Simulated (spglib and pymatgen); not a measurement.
A powder of BaZnIn$_{3}$ is tetragonal.

Simulated powder pattern, Cu Kα, λ = 1.54184 Å (kinematic, ideal powder, no thermal factors, no anomalous dispersion; the 18 strongest lines at most, above 1 %, up to 2θ = 90°):

| 2θ (°) | I/Imax (%) |
|---|---|
| 28.99 | 37 |
| 29.51 | 6.6 |
| 30.34 | 100 |
| 37.73 | 52 |
| 40.03 | 22 |
| 41.84 | 24 |
| 48.27 | 18 |
| 48.61 | 6.5 |
| 52.88 | 8.5 |
| 54.42 | 18 |
| 57.60 | 18 |
| 63.59 | 23 |
| 69.66 | 7.7 |
| 74.23 | 10 |
| 80.58 | 5.5 |
| 83.24 | 6.3 |
| 85.16 | 7.3 |
| 86.40 | 7.0 |

**Question.** What lattice and cell parameters give these lines?

**Answer.** Centring I, a = b = 4.7686 Å, c = 12.1060 Å, α = β = γ = 90.00°. Lines: 28.99° (103), 29.51° (004), 30.34° (112), 37.73° (200), 40.03° (114), 41.84° (105), 48.27° (213), 48.61° (204), 52.88° (116), 54.42° (220), 57.60° (215), 63.59° (312), 69.66° (314), 74.23° (208), 80.58° (400), 83.24° (325), 85.16° (1 1 10), 86.40° (228). The structure behind the pattern has space group I4mm (No. 107); the lines alone need not fix it.

Coordinates from mp-1227349 of the Materials Project (computed, not measured). Analysis: spglib and pymatgen, 0.01 Å.
